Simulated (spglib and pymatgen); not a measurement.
The cell below is in an arbitrary setting: basis, origin, orientation and order of atoms are not standard.

```xyz
39
Lattice="4.3441 7.5242 0.0000 -4.3441 7.5242 0.0000 8.6882 0.0000 8.1002" Properties=species:S:1:pos:R:3 pbc="T T T"
Fe     6.2205     0.8636     5.5689
Fe     1.8764     8.3878     1.5674
Fe     4.0467     4.6287     5.5689
Fe     1.8729     0.8636     1.5674
Fe     8.3908     7.1328     5.5689
Fe     1.8729     3.3737     1.5674
Fe     6.2205     3.3737     5.5689
Fe     1.8746     5.8807     1.4969
Fe     1.8764    10.8979     1.5674
Fe     4.0467     9.6428     5.6393
Fe     4.0467     4.6287     1.5674
Fe     6.2187     5.8807     5.6393
Fe    -0.2974     7.1328     1.5674
Fe     6.2170     8.3878     5.5689
Fe     4.0467     9.6428     1.4969
Fe     6.2170    10.8979     5.5689
Fe     6.2187    13.4049     5.6393
Fe     1.8746    13.4049     1.4969
Ge     1.1896     7.0673     3.5681
Ge     4.0467     7.1348     6.3384
Ge     2.6766     9.6428     3.5681
Ge     6.9824     7.2035     7.6182
Ge    -0.2974     4.6267     0.7979
Ge     2.5597     4.6942     3.5681
Ge     6.9038     7.0673     3.5681
Ge     4.0467     7.1348     0.7979
Ge     6.9824    12.0822     7.6182
Ge     5.5337     4.6942     3.5681
Ge     9.7991     7.2035     7.6182
Ge     5.4168     9.6428     3.5681
Ge    11.2075     9.6428     7.6182
Ge     9.7991    12.0822     7.6182
Ge     4.0467     2.1187     4.8358
Ge     8.3908     4.6267     6.3384
Ge     5.5741     9.6428     7.6182
Ge    -0.2974     9.6428     2.3005
Li     4.0467    12.1509     3.5681
Li     4.0467     7.1348     3.5681
Li     8.3908     9.6428     7.6182
```

**Question.** What is the symmetry of this crystal? Give space group, standard cell and sites.

**Answer.** Hexagonal, point group 6/mmm, Pearson symbol hP39; the primitive cell holds 39 atoms. Sites, in one of the equivalent choices of origin:

Space group P6/mmm (No. 191); a = b = 8.688 Å, c = 8.100 Å, α = β = 90.00°, γ = 120.00°

```
atom  site  symmetry       x       y       z
----  ----  --------  ------  ------  ------
Li      1b     6/mmm  0.0000  0.0000  0.5000
Li      2c      -6m2  0.3333  0.6667  0.0000
Fe     12o       .m.  0.1668  0.3336  0.2470
Fe      6i       2mm  0.5000  0.5000  0.2557
Ge      4h       3m.  0.3333  0.6667  0.3420
Ge      6k       m2m  0.3242  0.3242  0.5000
Ge      6j       m2m  0.0000  0.3423  0.0000
Ge      2e       6mm  0.0000  0.0000  0.1565
```

The structure is the DFT-relaxed one (GGA, GGA+U or r2SCAN) of Materials Project entry mp-652399. (spglib and pymatgen; tolerance 0.01 Å.)
